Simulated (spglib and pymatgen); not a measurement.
Simulated powder pattern, Cu Kα1, λ = 1.54056 Å (kinematic, ideal powder, no thermal factors, no anomalous dispersion; the 14 strongest lines at most, above 1 %, up to 2θ = 90°):

```tsv
2θ (°)	I/Imax (%)
12.15	10
27.16	100
28.33	64
36.85	11
37.01	15
37.75	15
40.49	35
47.25	18
49.44	38
56.01	16
58.60	11
65.75	8.2
66.34	11
80.14	9.7
```

### Question
To which candidate does the pattern belong?
(A) Cs2AgF4, I4/mmm (No. 139), a = b = 4.4518 Å, c = 14.5613 Å, α = β = γ = 90.00°
(B) Cs2MnF4, I4/mmm (No. 139), a = b = 4.3328 Å, c = 14.6372 Å, α = β = γ = 90.00°
(C) CsAgF3, I4/mcm (No. 140), a = b = 6.3238 Å, c = 8.7433 Å, α = β = γ = 90.00°
(D) Cs2CaF4, I4/mmm (No. 139), a = b = 4.4985 Å, c = 14.8330 Å, α = β = γ = 90.00°

### Answer
A, Cs2AgF4, I4/mmm (No. 139), a = b = 4.4518 Å, c = 14.5613 Å, α = β = γ = 90.00°

Other candidates: CsAgF3, DFT-relaxed, Materials Project mp-561920; Cs2MnF4, DFT-relaxed, Materials Project mp-1206528; Cs2CaF4, DFT-relaxed, Materials Project mp-15157.

Coordinates from mp-13649 of the Materials Project (computed, not measured). Analysis: spglib and pymatgen, 0.01 Å.
